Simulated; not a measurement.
Species: CH₆O₂Si, SMILES `O(C)[SiH2]O` (C–O–Si–O torsion -164°, O–Si–O–H torsion 56°) with one electron removed (charge 1, multiplicity 2), formula CH$_{6}$O$_{2}$Si.

Question: How many basis functions does frozen-core CCSD(T)/def2-TZVPP // PBE0-D4/def2-TZVP run with an electronic-structure code use, how many core orbitals are frozen, and how many electrons are correlated?

Answer: 219 basis functions and 8 frozen orbitals, which leaves 25 correlated electrons. Core time is of the order of hours.
